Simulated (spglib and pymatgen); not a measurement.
# Na₃BrO in Pm-3m

```cif
data_BrNa3O
_chemical_formula_sum 'Na3 Br1 O1'
_space_group_name_H-M_alt 'Pm-3m'
_space_group_IT_number 221
_space_group_name_Hall '-P 4 2 3'
_cell_length_a 4.53313
_cell_length_b 4.53313
_cell_length_c 4.53313
_cell_angle_alpha 90.000
_cell_angle_beta 90.000
_cell_angle_gamma 90.000
loop_
_atom_site_label
_atom_site_type_symbol
_atom_site_symmetry_multiplicity
_atom_site_Wyckoff_symbol
_atom_site_fract_x
_atom_site_fract_y
_atom_site_fract_z
_atom_site_occupancy
Na1 Na 3 c 0.00000 0.50000 0.50000 1
Br1 Br 1 a 0.00000 0.00000 0.00000 1
O1 O 1 b 0.50000 0.50000 0.50000 1
```

Question: How many optical modes are there at Γ, of which symmetry, and which show in IR and Raman spectra?

Answer: Point group m-3m, 5 atoms in the primitive cell, 15 modes. Γ = 4T1u + T2u. Acoustic: T1u. IR active: 3T1u. Raman active: none. Silent: T2u. (Labels as in phonopy's character tables, standard setting.)

Question: Can this crystal be polar, piezoelectric or chiral, and how many independent tensor components has it?

Answer: 
- Point group = m-3m
- Centre of inversion = yes
- Chiral (Sohncke) group = no
- Spontaneous polarisation = forbidden
- Dielectric tensor = 1 independent; non-zero ε11, ε22, ε33
- Piezoelectric tensor = all zero
- Elastic tensor = 3 independent; non-zero C11, C12, C13, C22, C23, C33, C44, C55, C66

(Cartesian frame: a along x, b in the xy plane; Voigt indices.)

The structure is the DFT-relaxed one (GGA, GGA+U or r2SCAN) of Materials Project entry mp-985586. Analysis: spglib and pymatgen, 0.01 Å.
